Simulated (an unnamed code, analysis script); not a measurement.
## CrAgS2: how near to magnetism

Is CrAgS2 magnetic, nearly magnetic or plainly paramagnetic? E(M) and M(B) tell.

Main program and level: unnamed code; LDA with U = 3.5 eV on Cr d, PAW set soft_2 (files made for PBE).

Most raw output is cut from this account.

The database entry behind the starting cell differs from later determinations by our own check (c about 0.3 % short), so it need not match the best structure at ambient conditions.

In doubt: warnings of the run leave room for a lower electronic state (step 3), so energies may not be the lowest and differences between runs may mislead.

## Step 1: Set-up

It takes space group R3m (No. 160, trigonal). The conventional cell has a = 3.497 Å, b = 3.497 Å, c = 20.481 Å, α = 90.00°, β = 90.00°, γ = 120.00°. Nearest to Cr lie 6 S at 2.39 to 2.45 Å. Ag has 4 S at 2.36 to 2.71 Å nearest. Nearest to S lie 1 Ag at 2.36 Å and 3 Cr at 2.39 Å. S has 3 Cr at 2.45 Å and 3 Ag at 2.71 Å nearest. Farther neighbours and most contacts between anions are not listed.

As a file:

```cif
data_structure
_symmetry_space_group_name_H-M 'P 1'
_symmetry_Int_Tables_number 1
_cell_length_a 7.1194
_cell_length_b 7.1194
_cell_length_c 7.1194
_cell_angle_alpha 28.438
_cell_angle_beta 28.438
_cell_angle_gamma 28.438
_cell_volume 72.32
loop_
_atom_site_label
_atom_site_type_symbol
_atom_site_fract_x
_atom_site_fract_y
_atom_site_fract_z
_atom_site_occupancy
Cr1 Cr 0.00000 0.00000 0.00000 1
Ag2 Ag 0.15600 0.15600 0.15600 1
S3 S 0.27130 0.27130 0.27130 1
S4 S 0.73410 0.73410 0.73410 1
```

## Step 2: The collinear state

The work starts on two spin channels, which tell the size of the moments.

input.yaml reads:

```yaml
crystal:
  lattice:
    - [1.7487, 1.0096124157, 6.827]
    - [-1.7487, 1.0096124157, 6.827]
    - [0.0, -2.0192248315, 6.827]
  atoms:
    - { symbol: Cr, position: [0.0, 0.0, 0.0], spin: 3.0 }
    - { symbol: Ag, position: [0.156, 0.156, 0.156] }
    - { symbol: S, position: [0.2713, 0.2713, 0.2713] }
    - { symbol: S, position: [0.7341, 0.7341, 0.7341] }
magnetization:
  spin_polarized: true
kpoints:
  mp_grid: { grid: [6, 6, 6] }
hamiltonian:
  xc: lda
  hubbard: { sites: [{ species: Cr, l: d, u_eff: 3.5 }] }
scf:
  occupations: { method: fermi_dirac, width: 0.02 }
  max_iter: 120
  convergence: { dr2_threshold: 1.0e-08 }
output:
  write_density: true
  write_potential: true
  elf: true
  volumetric_format: npy
```

Command:

```bash
dft run input.yaml --threads 1 --pin off --max-ram 2048MiB --backend cpu --events-out ev --progress --plain --runs-dir out
```

It took 22 s on 1 thread of Arm Neoverse V2, shared host; peak memory 0.39 GiB.

Spin moment in the atom's sphere by atom:

```
atom  spin moment in the atom's sphere (μB)
 Cr1                                   2.91
 Ag2                                  -0.02
  S3                                  -0.15
  S4                                  -0.11
```

Tables count atoms from 1; parts of the log count from 0.

The run ends ferromagnetic on the main sites, with smaller opposed moments on others, with a net moment of 3 μB a cell. With one Cr atom carrying the moment, parallel order of its images is forced by the cell, not found.

Spin density in the ac plane of the conventional cell at fractional y = 0.000, with atoms of Cr and Ag and S within 0.2 Å of it.

Ten even steps from '_' (-0.1 e/Å³) to '@' (2.7 e/Å³), each cell a mean:
```
**==..________________..::++
____________________________
____________________________
____________________________
____________________________
____________________________
____________________________
____________________________
____________________________
____________________________
____________________________
____________________________
____________________________
____________________________
____________________________
____________________________
____________________________
____________________________
____________________________
____________________________
____________________________
____________________________
____________________________
@@**::..______________..==##
```
Columns run along a (3.5 Å), rows up along c (20.5 Å), edges of the conventional cell, whose origin can differ from the input's. Atoms in or near the plane, at fractional coordinates: Cr at (0.00, 0.00), Ag at (0.00, 0.84), S at (0.00, 0.73), S at (0.00, 0.27).

Valence density in the ac plane of the conventional cell at fractional y = 0.000, with atoms of Cr and Ag and S within 0.2 Å of it. It is the smooth field of the valence electrons, not physical close to the nuclei.

Ten steps, logarithmic in the rise over the least value, from '_' (0 e/Å³) to '@' (16 e/Å³), each cell a mean:
```
%%##++--::..........::==**%%
..........::::::::::........
++==--::..............::--==
@@@@##++::..______..--**%%@@
##**++--..________..::==++##
==----::..________....::----
::--==--::....__..::--====--
----::::::..........::::----
______....::::::::......____
______....::::--::::..______
________....::::::....______
________..::::::::::..______
__________..........________
__________..........________
______....::::--::::....____
______....::::::::::....____
------::::..........::::----
::--==--::....__..::--====--
------::............::::----
______....::::::::::....____
__________..........________
________............________
::......::::::::::::........
@@%%**--::..........::==##%%
```
Columns run along a (3.5 Å), rows up along c (20.5 Å), edges of the conventional cell, whose origin can differ from the input's. Atoms in or near the plane, at fractional coordinates: Cr at (0.00, 0.00), Ag at (0.00, 0.84), S at (0.00, 0.73), S at (0.00, 0.27).

ELF in the ac plane of the conventional cell at fractional y = 0.000, with atoms of Cr and Ag and S within 0.2 Å of it. It is the smooth field of the valence electrons, not physical close to the nuclei.

Values, 24 rows by 14 columns, each cell a mean:
```
0.67 0.58 0.39 0.25 0.26 0.36 0.41 0.42 0.40 0.31 0.22 0.27 0.46 0.62
0.13 0.14 0.20 0.34 0.53 0.67 0.72 0.73 0.71 0.63 0.47 0.27 0.16 0.13
0.29 0.27 0.22 0.20 0.23 0.33 0.41 0.44 0.39 0.29 0.21 0.20 0.24 0.28
0.74 0.67 0.53 0.39 0.24 0.15 0.11 0.10 0.12 0.18 0.29 0.44 0.59 0.70
0.45 0.42 0.35 0.28 0.21 0.14 0.08 0.06 0.10 0.16 0.23 0.30 0.38 0.43
0.65 0.67 0.68 0.62 0.48 0.26 0.10 0.06 0.15 0.35 0.54 0.64 0.68 0.66
0.20 0.42 0.74 0.83 0.75 0.48 0.22 0.14 0.29 0.60 0.79 0.83 0.63 0.32
0.58 0.60 0.60 0.51 0.36 0.21 0.15 0.14 0.16 0.25 0.42 0.56 0.62 0.60
0.11 0.11 0.14 0.19 0.26 0.33 0.36 0.37 0.35 0.31 0.24 0.17 0.12 0.11
0.03 0.05 0.13 0.31 0.53 0.69 0.76 0.78 0.74 0.63 0.46 0.25 0.10 0.04
0.03 0.04 0.09 0.15 0.23 0.30 0.34 0.35 0.33 0.28 0.21 0.13 0.07 0.04
0.05 0.07 0.10 0.13 0.17 0.20 0.23 0.24 0.22 0.19 0.16 0.12 0.08 0.06
0.04 0.05 0.08 0.12 0.16 0.18 0.20 0.20 0.19 0.18 0.15 0.11 0.07 0.05
0.02 0.03 0.08 0.19 0.32 0.44 0.50 0.52 0.49 0.40 0.27 0.13 0.05 0.02
0.03 0.06 0.16 0.35 0.56 0.71 0.78 0.80 0.77 0.67 0.49 0.26 0.10 0.04
0.14 0.14 0.15 0.19 0.24 0.29 0.31 0.32 0.31 0.27 0.22 0.17 0.14 0.14
0.63 0.66 0.66 0.57 0.40 0.22 0.15 0.14 0.17 0.29 0.46 0.61 0.66 0.64
0.22 0.42 0.74 0.82 0.72 0.44 0.20 0.13 0.26 0.57 0.78 0.82 0.63 0.33
0.74 0.74 0.69 0.55 0.37 0.21 0.14 0.13 0.15 0.26 0.44 0.61 0.72 0.74
0.23 0.21 0.16 0.15 0.16 0.21 0.25 0.27 0.24 0.19 0.15 0.15 0.18 0.21
0.04 0.05 0.07 0.11 0.15 0.19 0.21 0.22 0.21 0.18 0.14 0.10 0.06 0.04
0.04 0.05 0.10 0.20 0.33 0.43 0.48 0.49 0.47 0.39 0.28 0.17 0.08 0.05
0.17 0.16 0.20 0.36 0.57 0.70 0.73 0.74 0.72 0.66 0.50 0.30 0.18 0.17
0.79 0.70 0.48 0.27 0.22 0.32 0.37 0.38 0.36 0.29 0.23 0.34 0.58 0.74
```
Columns run along a (3.5 Å), rows up along c (20.5 Å), edges of the conventional cell, whose origin can differ from the input's. Atoms in or near the plane, at fractional coordinates: Cr at (0.00, 0.00), Ag at (0.00, 0.84), S at (0.00, 0.73), S at (0.00, 0.27).

## Step 3: The non-magnetic reference

The state without spin is the zero of E(M).

input.yaml, the sections that differ from step 2:

```yaml
crystal:
  lattice:
    - [1.7487, 1.0096124157, 6.827]
    - [-1.7487, 1.0096124157, 6.827]
    - [0.0, -2.0192248315, 6.827]
  atoms:
    - { symbol: Cr, position: [0.0, 0.0, 0.0] }
    - { symbol: Ag, position: [0.156, 0.156, 0.156] }
    - { symbol: S, position: [0.2713, 0.2713, 0.2713] }
    - { symbol: S, position: [0.7341, 0.7341, 0.7341] }
basis:
  ecutwfc: 420.0
output:
  eigenvalues: true
# kpoints, hamiltonian, scf: as in step 2
# magnetization: removed
```

It took 34 s on 1 thread; peak memory 0.36 GiB.

The free collinear run lies 2652 meV below it.

## Step 4: Total moment fixed at 0.355 μB

Two Fermi levels, one a spin, hold the total moment exactly, which reaches states that a free run would leave.

input.yaml, the sections that differ from step 3:

```yaml
crystal:
  lattice:
    - [1.7487, 1.0096124157, 6.827]
    - [-1.7487, 1.0096124157, 6.827]
    - [0.0, -2.0192248315, 6.827]
  atoms:
    - { symbol: Cr, position: [0.0, 0.0, 0.0], spin: 0.355 }
    - { symbol: Ag, position: [0.156, 0.156, 0.156] }
    - { symbol: S, position: [0.2713, 0.2713, 0.2713] }
    - { symbol: S, position: [0.7341, 0.7341, 0.7341] }
magnetization:
  spin_polarized: true
  initial_magnetization: 0.355
  spin_locking: { lock_magnetization: hard }
# kpoints, hamiltonian, scf, basis: as in step 3
# output: removed
```

Run time: 5.1 min. Hardware: 1 thread; peak memory 1.3 GiB.

The run was cut off at the time left to it in the session, and no result is taken from it.

## Step 5: Total moment fixed at 0.709 μB

Changes to input.yaml since step 4:

```diff
@@ -6,3 +6,3 @@
   atoms:
-    - { symbol: Cr, position: [0.0, 0.0, 0.0], spin: 0.355 }
+    - { symbol: Cr, position: [0.0, 0.0, 0.0], spin: 0.709 }
     - { symbol: Ag, position: [0.156, 0.156, 0.156] }
@@ -12,3 +12,3 @@
   spin_polarized: true
-  initial_magnetization: 0.355
+  initial_magnetization: 0.709
   spin_locking: { lock_magnetization: hard }
```

Run time: 5.2 min. Hardware: 1 thread; peak memory 1.3 GiB.

The run was cut off at the time left to it in the session, and no result is taken from it.

[Logs and program files are shortened in this print: banners, set-up blocks, solver, clock and traceback lines can be left out without a mark of their own.]

[Logs are printed without paths, hosts, clocks, repeated set-up lines and the standing remarks that a program may print on its own settings, such as how far it seeks lower states.]

[Hosts, paths, dates, database ids (printed as entryN), source tags and the programs' standing remarks are cut or masked in the printed files.]
